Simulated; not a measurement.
## KSrYWO6 (F-43m): the gap under strain at three levels

Aim: how the gap of KSrYWO6 (F-43m) follows strain, by a semilocal functional, a hybrid and G0W0.

Method: a semilocal functional, HSE06 and G0W0, plane waves, PAW.

### Step 1. The structure

Symmetry: F-43m, No. 216, cubic system. Conventional cell: a = 8.387 Å, b = 8.387 Å, c = 8.387 Å, α = 90.00°, β = 90.00°, γ = 90.00°. Nearest to K lie 12 O at 2.97 Å. Sr has 12 O at 2.97 Å nearest. Y has 6 O at 2.24 Å nearest. Nearest to W lie 6 O at 1.95 Å. Nearest to O lie 1 W at 1.95 Å and 1 Y at 2.24 Å and 2 K at 2.97 Å and 2 Sr at 2.97 Å. Farther neighbours and most contacts between anions are not listed.

The start is the Materials Project's (PBE, PBE+U or r2SCAN) relaxed structure. Spin-orbit coupling is left out unless a step names it.

### Step 2. Unstrained: relaxing the ions

Gaps follow bond lengths, so the structure is brought to rest first.

This step: DFT, PBE, plane waves, PAW; PAW set soft_1.

Input file input.yaml:

```yaml
crystal:
  lattice:
    - [0.0, 4.19349146, 4.19349146]
    - [4.19349146, 0.0, 4.19349146]
    - [4.19349146, 4.19349146, 0.0]
  atoms:
    - { symbol: K, position: [0.25, 0.25, 0.25] }
    - { symbol: Sr, position: [0.75, 0.75, 0.75] }
    - { symbol: "Y", position: [0.5, 0.5, 0.5] }
    - { symbol: W, position: [0.0, 0.0, 0.0] }
    - { symbol: O, position: [0.76724227, 0.23275773, 0.23275773] }
    - { symbol: O, position: [0.23275773, 0.76724227, 0.76724227] }
    - { symbol: O, position: [0.76724227, 0.76724227, 0.23275773] }
    - { symbol: O, position: [0.23275773, 0.23275773, 0.76724227] }
    - { symbol: O, position: [0.23275773, 0.76724227, 0.23275773] }
    - { symbol: O, position: [0.76724227, 0.23275773, 0.76724227] }
kpoints:
  mp_grid: { grid: [4, 4, 4] }
hamiltonian:
  xc: pbe
  pseudopotentials: { kind: paw, paw: { folder: soft_1 } }
scf:
  occupations: { method: fermi_dirac, width: 0.02 }
relax:
  f_tol: 0.01
```

Command:

```bash
$ dft run input.yaml --threads 2 --pin off --max-ram 92160MiB --backend cuda --events-out ev --progress --plain --runs-dir out --devices 1 --max-vram 13GiB
```

Numbers of over 12 decimals in the logs are rounded to 6 here.

Log:

```text
GPUs: using 1 of 1 available (devices: 1).
Engine: dft, x86_64-unknown-linux-gnu
Pseudopotentials: kind: paw
Pseudopotential: K, paw, valence charge 9, recommended cutoff 420 eV (normal), soft_1/K.paw
Pseudopotential: Sr, paw, valence charge 10, recommended cutoff 420 eV (normal), soft_1/Sr.paw
Pseudopotential: Y, paw, valence charge 11, recommended cutoff 420 eV (normal), soft_1/Y.paw
Pseudopotential: W, paw, valence charge 14, recommended cutoff 420 eV (normal), soft_1/W.paw
Pseudopotential: O, paw, valence charge 6, recommended cutoff 420 eV (normal), soft_1/O.paw
Functional definition: PBE
  parameter kappa = 0.804
  parameter beta = 0.066725
  exchange = pbe_x(kappa = kappa, mu = beta*pi^2/3)
  correlation = pbe_c(beta = beta)
device memory: the entry about to start is reckoned to put 2.0 GiB on a device that reports 65.2 GiB free (of which the cap on the GPU budget leaves the run 13.0 GiB)
GPU FFT provider: cuFFT
GPU libraries: cuBLAS 13.8.2, cuFFT 12.4.0, cuSOLVER 12.3.4
Crystal: 10 atoms, lattice volume = 147.488 Å³
Basis set: ecut = 420 eV, 2891 PW (Γ), exchange–correlation on 80×80×80 points (8 copies of the dense FFT grid, shifted against one another)
Bands: 50, of which v1, the nominal top of the filled ones, is band 40 counted from 1 (39 counted from 0)
Symmetry: 24 space group operations
Space group: F-43m (ITA 216), of the structure as read, at distance tolerance 5.3e-5 Å
k-points: 8 of 64 (time reversal used)
Non-local potential: K, projectors of the file, l = 0: 3, l = 1: 2, l = 2: 2
Non-local potential: Sr, projectors of the file, l = 0: 3, l = 1: 2, l = 2: 2
Non-local potential: Y, projectors of the file, l = 0: 3, l = 1: 2, l = 2: 2, l = 3: 1
Non-local potential: W, projectors of the file, l = 0: 3, l = 1: 2, l = 2: 2, l = 3: 1
Non-local potential: O, projectors of the file, l = 0: 2, l = 1: 2, l = 2: 1
PAW form: soft (Blöchl's): semilocal exchange-correlation on the pseudo side does not see the compensation charge
PAW one-centre angular grid: K, 110 points (default); XC on 64 Gauss nodes
PAW one-centre angular grid: Sr, 110 points (default); XC on 64 Gauss nodes
PAW one-centre angular grid: Y, 590 points (default); XC on 64 Gauss nodes
PAW one-centre angular grid: W, 590 points (default); XC on 64 Gauss nodes
PAW one-centre angular grid: O, 110 points (default); XC on 64 Gauss nodes
Initial density: superposition of atomic densities (chi_scale 0.1, normalization cell, long waves kept (reshape's long-wave potential 0.02 eV rms))
Initial wavefunctions: pseudopotential atomic-orbital guess
GPU buffer pool allocated for 64000 grid points (all kernels)
GPU transforms: local potential and band sums: pruned to the plane-wave sphere, on 40×40×40
[...]
SCF iter   7: F=—  HF=-22733.558399 eV  |F-HF|=—  |Δ(HF+E_count)|=   1.18e-4  Δρ=5.61e-5  dr2=9.32e-6  ethr=9.95e-8  ⟨swp⟩=2.0  Hψ=632  notcnv=0  defer=8
SCF iter   8: F=-22733.558402 eV  HF=-22733.558402 eV  |F-HF|=6.47e-8  |Δ(HF+E_count)|=   3.22e-6  Δρ=1.38e-5  dr2=3.77e-7  ethr=3.12e-9  ⟨swp⟩=5.0  Hψ=1469  notcnv=0
SCF 1 converged in 8 iterations: F = -22733.558402 eV  dr2 = 3.77e-7
[...]
relax step   1: F+E_penalty+E_count = -22733.55840231 eV  Δ(F+E_penalty+E_count) = +0.000e0 eV  max|allowed force component| = 4.326e-1 eV/Å  Δτ_max = 0.0000 Å  (8 SCF iters, dr2 threshold 2.50e-6 eV, accepted)
[...]
relax step   2: F+E_penalty+E_count = -22733.57168141 eV  Δ(F+E_penalty+E_count) = -1.328e-2 eV  max|allowed force component| = 9.797e-2 eV/Å  Δτ_max = 0.0131 Å  (5 SCF iters, dr2 threshold 1.17e-5 eV, accepted)
[...]
relax step   4: F+E_penalty+E_count = -22733.57238255 eV  Δ(F+E_penalty+E_count) = -9.676e-8 eV  max|allowed force component| = 1.395e-4 eV/Å  Δτ_max = 0.0000 Å  (2 SCF iters, accepted)
SCF converged after 2 iterations
Free energy (F): -22733.572383 eV
Harris-Foulkes:  -22733.572383 eV  (|F-HF|=1.72e-8)
Internal energy: -22733.572383 eV  (E = F + TS)
E sigma→0 (E₀):  -22733.572383 eV
Fermi energy:    9.065897 eV
--- Per-component energies (eV) ---
  E_band       = -516.219599
  E_kinetic    = 2229.316388
  E_local      = -4948.266285  (includes V_loc(G=0)·N_el)
  E_nonlocal   = 558.674478
  E_hartree    = 1740.346229
  E_xc         = -1188.513021
  E_vxc        = -1308.087433  (∫ρ·V_xc dr)
  E_paw        = -15839.456074  (= ΣΔE_a)
  E_vpaw       = -528.553262  (= ΣTr[D̂ρ^β])
  E_aug_tail   = 0.004740  (compensation charges beyond the density's cutoff)
  E_ewald      = -5285.678838
  E_smearing   = -0.000000  (= −TS)
  E_closure    = 0.000000  (closes the sum)
  Σ components = -22733.572383   (vs F -22733.572383, Δ=0.00e0)
--- Forces (eV/Å), atoms counted from 1 ---
  atom   1  K     -0.00000000     0.00000000     0.00000000
  atom   2  Sr     0.00000000    -0.00000000     0.00000000
  atom   3  Y     -0.00000000     0.00000000    -0.00000000
  atom   4  W      0.00000000     0.00000000     0.00000000
  atom   5  O      0.00013954    -0.00000000     0.00000000
  atom   6  O     -0.00013954     0.00000000    -0.00000000
  atom   7  O     -0.00000000     0.00000000    -0.00013954
  atom   8  O      0.00000000    -0.00000000     0.00013954
  atom   9  O      0.00000000     0.00013954    -0.00000000
  atom  10  O     -0.00000000    -0.00013954     0.00000000
  max |Σ_I F_I| component: 1.25e-17 eV/Å
--- Relaxed structure (4 steps of the walk, 4 accepted, 0 SCFs on fresh bases) ---
  F+E_penalty+E_count = -22733.57238255 eV   max|allowed force component| = 1.395e-4 eV/Å
  atoms:
    - { symbol: K, position: [0.25, 0.25, 0.25] }
    - { symbol: Sr, position: [0.750000, 0.750000, 0.750000] }
    - { symbol: Y, position: [0.5, 0.5, 0.5] }
    - { symbol: W, position: [0, 0, 0] }
    - { symbol: O, position: [0.768521, 0.231479, 0.231479] }
    - { symbol: O, position: [0.231479, 0.768521, 0.768521] }
    - { symbol: O, position: [0.768521, 0.768521, 0.231479] }
    - { symbol: O, position: [0.231479, 0.231479, 0.768521] }
    - { symbol: O, position: [0.231479, 0.768521, 0.231479] }
    - { symbol: O, position: [0.768521, 0.231479, 0.768521] }
```

It took 15 s on 1 × NVIDIA H100 80GB HBM3 (shared by 6 runs) with 2 threads of AMD EPYC 7R13 (Zen 3), shared host; peak memory 0.99 GiB; 7 s of CPU time.

Relaxation path:

| step | energy less that of the first step (eV) | largest force component (eV/Å) |
| --- | --- | --- |
| 1 | 0.0000 | 0.4326 |
| 2 | -0.0133 | 0.0980 |
| 3 | -0.0140 | 0.0001 |
| 4 | -0.0140 | 0.0001 |

The run keeps the 24 symmetry operations that it works with, so distortions that break them were not tested.

The atoms that moved most (Å):

| atom | dx | dy | dz | length |
| --- | --- | --- | --- | --- |
| O5 | -0.011 | 0.000 | 0.000 | 0.011 |
| O9 | 0.000 | -0.011 | 0.000 | 0.011 |
| O8 | 0.000 | 0.000 | -0.011 | 0.011 |
| O6 | 0.011 | 0.000 | 0.000 | 0.011 |
| O10 | 0.000 | 0.011 | 0.000 | 0.011 |
| O7 | 0.000 | 0.000 | 0.011 | 0.011 |

The relaxed structure:

```cif
data_structure
_symmetry_space_group_name_H-M 'P 1'
_symmetry_Int_Tables_number 1
_cell_length_a 5.9305
_cell_length_b 5.9305
_cell_length_c 5.9305
_cell_angle_alpha 60.000
_cell_angle_beta 60.000
_cell_angle_gamma 60.000
_cell_volume 147.49
loop_
_atom_site_label
_atom_site_type_symbol
_atom_site_fract_x
_atom_site_fract_y
_atom_site_fract_z
_atom_site_occupancy
K1 K 0.25000 0.25000 0.25000 1
Sr2 Sr 0.75000 0.75000 0.75000 1
Y3 Y 0.50000 0.50000 0.50000 1
W4 W 0.00000 0.00000 0.00000 1
O5 O 0.76852 0.23148 0.23148 1
O6 O 0.23148 0.76852 0.76852 1
O7 O 0.76852 0.76852 0.23148 1
O8 O 0.23148 0.23148 0.76852 1
O9 O 0.23148 0.76852 0.23148 1
O10 O 0.76852 0.23148 0.76852 1
```

### Step 3. Unstrained: PBE

Input file input.yaml:

```yaml
crystal:
  lattice:
    - [0.0, 4.19349146, 4.19349146]
    - [4.19349146, 0.0, 4.19349146]
    - [4.19349146, 4.19349146, 0.0]
  atoms:
    - { symbol: K, position: [0.25, 0.25, 0.25] }
    - { symbol: Sr, position: [0.75, 0.75, 0.75] }
    - { symbol: "Y", position: [0.5, 0.5, 0.5] }
    - { symbol: W, position: [0.0, 0.0, 0.0] }
    - { symbol: O, position: [0.7685208508, 0.2314791492, 0.2314791492] }
    - { symbol: O, position: [0.2314791492, 0.7685208508, 0.7685208508] }
    - { symbol: O, position: [0.7685208508, 0.7685208508, 0.2314791492] }
    - { symbol: O, position: [0.2314791492, 0.2314791492, 0.7685208508] }
    - { symbol: O, position: [0.2314791492, 0.7685208508, 0.2314791492] }
    - { symbol: O, position: [0.7685208508, 0.2314791492, 0.7685208508] }
kpoints:
  mp_grid: { grid: [6, 6, 6] }
  band_path:
    path:
      - [0.0, 0.0, 0.0]
      - [-0.5, -0.5, 0.0]
      - [-0.375, -0.375, 0.25]
      - [-0.375, 0.0, 0.375]
      - [0.0, 0.0, 0.5]
      - [-0.5, -0.25, 0.25]
      - [-0.2, -0.2, 0.0]
    npoints: 1
hamiltonian:
  xc: pbe
  pseudopotentials: { kind: paw, paw: { folder: soft_1 } }
scf:
  occupations: { method: fermi_dirac, width: 0.02 }
  n_extra_bands: 7
output:
  eigenvalues: true
  forces: true
  stress: true
  write_density: true
  write_potential: true
  elf: true
  volumetric_format: npy
```

Log:

```text
[...]
GPUs: using 1 of 1 available (devices: 1).
[...]
GPU FFT provider: cuFFT
GPU libraries: cuBLAS 13.8.2, cuFFT 12.4.0, cuSOLVER 12.3.4
Crystal: 10 atoms, lattice volume = 147.488 Å³
Basis set: ecut = 420 eV, 2891 PW (Γ), exchange–correlation on 80×80×80 points (8 copies of the dense FFT grid, shifted against one another)
Bands: 47, of which v1, the nominal top of the filled ones, is band 40 counted from 1 (39 counted from 0)
Symmetry: 24 space group operations
[...]
k-points: 16 of 216 (time reversal used)
[...]
GPU buffer pool allocated for 64000 grid points (all kernels)
[...]
SCF iter   1: F=—  HF=-22740.077778 eV  |F-HF|=—  |Δ(HF+E_count)|=         —  Δρ=8.14e-2  dr2=2.57e1  ethr=3.10e-3  ⟨swp⟩=11.3  Hψ=3737  notcnv=0
[...]
SCF iter   9: F=-22733.573101 eV  HF=-22733.573101 eV  |F-HF|=6.26e-9  |Δ(HF+E_count)|=   9.65e-7  Δρ=4.86e-6  dr2=4.67e-8  ethr=1.25e-10  ⟨swp⟩=20.3  Hψ=7982  notcnv=0
SCF 1 converged in 9 iterations: F = -22733.573101 eV  dr2 = 4.67e-8
[...]
NSCF: frozen V_eff on 7 k-points
SCF converged after 9 iterations
Free energy (F): -22733.573101 eV
[...]
Internal energy: -22733.573101 eV  (E = F + TS)
E sigma→0 (E₀):  -22733.573101 eV
Fermi energy:    9.066581 eV
[...]
--- Forces (eV/Å), atoms counted from 1 ---
  atom   1  K     -0.00000000     0.00000000    -0.00000000
  atom   2  Sr     0.00000000    -0.00000000     0.00000000
  atom   3  Y     -0.00000000     0.00000000    -0.00000000
  atom   4  W      0.00000000     0.00000000     0.00000000
  atom   5  O      0.00073843    -0.00000000     0.00000000
  atom   6  O     -0.00073843     0.00000000     0.00000000
  atom   7  O     -0.00000000     0.00000000    -0.00073843
  atom   8  O      0.00000000    -0.00000000     0.00073843
  atom   9  O      0.00000000     0.00073843    -0.00000000
  atom  10  O     -0.00000000    -0.00073843     0.00000000
  max |Σ_I F_I| component: 1.07e-17 eV/Å
--- Stress (GPa, compression-positive) ---
       -2.310694       0.000000      -0.000000
        0.000000      -2.310694       0.000000
        0.000000       0.000000      -2.310694
  P = ⅓ Tr σ = -2.3107 GPa (-23.107 kbar)
--- Band table (eV; the first three rows and the last of 16) ---
  k-point 0: bands = [... 36 lower, 7.2401, 7.8105, 7.8105, 7.8105, 10.3702, 10.3702, 10.3702, 12.6378, ... 3 higher]
  k-point 1: bands = [... 36 lower, 7.0770, 7.6953, 7.6953, 7.7523, 10.5583, 10.6238, 10.6238, 13.0178, ... 3 higher]
  k-point 2: bands = [... 36 lower, 6.9762, 7.4517, 7.4517, 7.6117, 10.9475, 11.0919, 11.0919, 13.6422, ... 3 higher]
  k-point 15: bands = [... 36 lower, 6.7406, 6.8997, 7.1005, 7.6129, 10.7659, 11.4779, 11.7585, 14.0997, ... 3 higher]
```

Elapsed: 13 s, on 1 × NVIDIA H100 80GB HBM3 (shared by 6 runs) with 2 threads; peak memory 1 GiB; 8.4 s of CPU time.

Reading the cycles: dr2 is the Hartree energy of the density residual (eV), the measure of convergence; HF is the Harris–Foulkes estimate of the energy, which meets the free energy F at convergence.

Numbers from this step:

```yaml
pressure: -2.311 GPa
gap: 2.512 eV
valence_top_at: Γ
conduction_bottom_at: X
least_direct_gap: 2.551 eV
```

The gap is indirect, with the least direct gap 0.04 eV higher.

### Step 4. Unstrained: G0W0

Now the one-shot GW correction: screening in the RPA, then the self-energy of the levels asked for. This step takes PAW set soft_1 files.

This step: G0W0 on PBE, plane waves, PAW; PAW set soft_1.

input.yaml, the sections that differ from step 3:

```yaml
kpoints:
  mp_grid: { grid: [4, 4, 4] }
scf:
  occupations: { method: fixed }
gw:
  n_empty_bands: 554
  ecut_chi: 140
  qp_bands: [v3, c3]
  qp_kpoints: band_edges
  screening: { model: contour_deformation }
# crystal, hamiltonian: as in step 3
# output: removed
```

Log:

```text
GPUs: using 1 of 1 available (devices: 1).
[...]
GPU FFT provider: cuFFT
GPU libraries: cuBLAS 13.8.2, cuFFT 12.4.0, cuSOLVER 12.3.4
Crystal: 10 atoms, lattice volume = 147.488 Å³
Basis set: ecut = 420 eV, 2891 PW (Γ)
Bands: 50, of which v1, the nominal top of the filled ones, is band 40 counted from 1 (39 counted from 0)
Symmetry: 24 space group operations
[...]
k-points: 8 of 64 (time reversal used)
[...]
GPU buffer pool allocated for 64000 grid points (all kernels)
[...]
SCF iter   1: F=—  HF=-22740.080765 eV  |F-HF|=—  |Δ(HF+E_count)|=         —  Δρ=8.14e-2  dr2=2.58e1  ethr=3.10e-3  ⟨swp⟩=5.8  Hψ=1641  notcnv=0  defer=56
[...]
SCF iter   9: F=-22733.572517 eV  HF=-22733.572517 eV  |F-HF|=2.57e-8  |Δ(HF+E_count)|=   1.77e-6  Δρ=5.50e-6  dr2=5.72e-8  ethr=1.25e-10  ⟨swp⟩=12.5  Hψ=2316  notcnv=0
SCF 1 converged in 9 iterations: F = -22733.572517 eV  dr2 = 5.72e-8
[...]
G₀W₀ screening: q 1/8
[... further progress lines ...]
[...]
SCF converged after 9 iterations
Free energy (F): -22733.572517 eV
[...]
Internal energy: -22733.572517 eV  (E = F + TS)
E sigma→0 (E₀):  -22733.572517 eV
Fermi energy:    7.810858 eV
[...]
--- Band table (eV; the first three rows and the last of 8) ---
  k-point 0: bands = [... 36 lower, 7.2404, 7.8109, 7.8109, 7.8109, 10.3702, 10.3702, 10.3702, 12.6379, ... 6 higher]
  k-point 1: bands = [... 36 lower, 6.9531, 7.5769, 7.5769, 7.6877, 10.7487, 10.8608, 10.8608, 13.3683, ... 6 higher]
  k-point 2: bands = [... 36 lower, 7.0613, 7.3154, 7.3154, 7.5165, 11.1589, 11.3271, 11.3271, 13.6975, ... 6 higher]
  k-point 7: bands = [... 36 lower, 6.7720, 6.7799, 7.3276, 7.4615, 11.1437, 11.1522, 11.7582, 14.0968, ... 6 higher]
--- G₀W₀: contour deformation, 7 samples at zero and on the imaginary axis and 2 off it, 64 q-points, 554 empty bands' worth ---
  eigenvalues of the whole cell's RPA ε∞ on this k-mesh (on a slab, of 1 + 4πα/V) = 4.3439, 4.3439, 4.3439; static W/v taken at q = 0 is 0.230206
  bands read: the sum over 594 bands ends inside a degenerate multiplet in 1 slot, whose members it reads at an even weight; the widest, k=2: bands 594 to 595 (counted from 1) at 1/2 each
  gw.qp_kpoints: band_edges: 8 of 8 stored k-points solved, in 1 pass; an edge of the gap read off the rows below is read off those points alone
    ik  band        ε_KS         Σx   Σc(E_QP)       V_xc       Z   E_QP_lin       E_QP  E_QP is
     0    38      7.8109   -25.7574     4.5414   -20.6482  0.7245     7.2369     7.2431  root
     0    39      7.8109   -25.7574     4.5414   -20.6482  0.7245     7.2369     7.2431  root
     0    40      7.8109   -25.7574     4.5414   -20.6482  0.7245     7.2369     7.2431  root
     0    41     10.3702   -13.2313    -4.2026   -18.1932  0.7896    11.1365    11.1295  root
     0    42     10.3702   -13.2313    -4.2026   -18.1932  0.7896    11.1365    11.1295  root
     0    43     10.3702   -13.2313    -4.2026   -18.1932  0.7896    11.1365    11.1295  root
     1    38      7.5769   -25.3222     4.5434   -20.1752  0.7236     6.9660     6.9733  root
     1    39      7.5769   -25.3222     4.5434   -20.1752  0.7236     6.9660     6.9733  root
[...]
7    40      7.4615   -25.1552     4.5961   -19.9371  0.7212     6.8314     6.8397  root
     7    41     11.1437   -15.0707    -4.3568   -20.2899  0.7702    12.0172    12.0060  root
     7    42     11.1522   -15.2403    -4.2763   -20.3779  0.7690    12.0245    12.0134  root
     7    43     11.7582   -16.7842    -4.4646   -22.2228  0.7504    12.7499    12.7321  root
```

Run time: 43 s. Hardware: 1 × NVIDIA H100 80GB HBM3 (shared by 6 runs) with 2 threads; peak memory 1.9 GiB.

Numbers from this step:

```yaml
bands_summed: 594
rpa_eps_infinity_on_this_mesh_eigenvalues: 4.344, 4.344, 4.344
plane_waves_in_the_screening_matrix: 537
q_points_in_the_mesh: 64
g0w0_gap_on_the_mesh: 3.830 eV
k_of_the_valence_top: 0, 0, 0
k_of_the_conduction_bottom: 0, -0.5, -0.5
starting_gap_on_the_mesh: 2.511 eV
z_at_the_valence_top: 0.7245
z_at_the_conduction_bottom: 0.7905
least_direct_g0w0_gap_on_the_computed_points: 3.874 eV
```

The gap on the mesh goes from 2.51 eV to 3.83 eV, a correction of +1.32 eV. Between the two edge states, bare exchange in place of the xc potential would open the gap by 10.21 eV, and correlation takes back 8.90 eV.

(Continued in part 2 of 4.)

[Paths, hosts, dates, memory and timing lines, banners, echoed tables and standing remarks are left out of the program output.]

[Logs are printed without paths, hosts, clocks, repeated set-up lines and the standing remarks that a program may print on its own settings, such as how far it seeks lower states.]

[Runs of the session that timed out or met a known fault of the program may be left out.]

[Cells called generated may have been cut or substituted from an entry of the Crystallography Open Database or the Materials Project.]

[Hosts, paths, dates, database ids (printed as entryN), source tags and the programs' standing remarks are cut or masked in the printed files.]
